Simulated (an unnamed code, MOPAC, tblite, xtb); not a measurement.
Potential energy curve for AlC (cation, charge +1), lowest triplet found (which spin is the ground state isn't settled by this scan).

Methods: GFN2-xTB, 300 K electronic temperature (tblite); FCI = unnamed code with full CI/aug-cc-pVDZ, frozen core; CASSCF(6,8)/aug-cc-pVDZ (unnamed code); MRCISD+Q = FIC MRCISD+Q on CASSCF(6,8)/aug-cc-pVDZ, frozen core (unnamed code); NEVPT2 = SC NEVPT2 on CASSCF(6,8)/aug-cc-pVDZ, frozen core (unnamed code); NEVPT4(SD) = FIC NEVPT4(SD) on CASSCF(6,8)/aug-cc-pVDZ, frozen core (unnamed code); AM1, unrestricted, heats of formation (MOPAC); GFN1-xTB (xtb).

Minimum and curvature come from a quartic fit to the scan points round the minimum, the wavenumber from the most abundant isotopes. The energy at the longest distance isn't given for restricted levels, nor where a curve turns over.

```tsv
method	R at the minimum / Å	force constant / mdyn Å⁻¹	E(2.22 Å) − E(min) / mEh	harmonic wavenumber / cm⁻¹
GFN2-xTB	1.899	2.74	18.2	748
FCI	2.012	1.31	4.0	518
CASSCF(6,8)	1.983	1.68	6.5	586
MRCISD+Q	2.016	1.22	3.4	499
NEVPT2	2.014	1.23	3.6	501
NEVPT4(SD)	2.017	1.20	3.3	495
AM1	1.651	4.52	44.7	961
GFN1-xTB	1.889	2.09	14.5	654
```

The scan ran from 1.43 to 6.71 Å; beyond the distances shown full CI changes its symmetry label. Also computed but left out beside FCI, since their determinant holds another spin at the minimum (<S²> over 0.7 above the pure value): UHF, UMP2, UCCSD, UCCSD(T), UCCSDT, UCCSDT(Q).
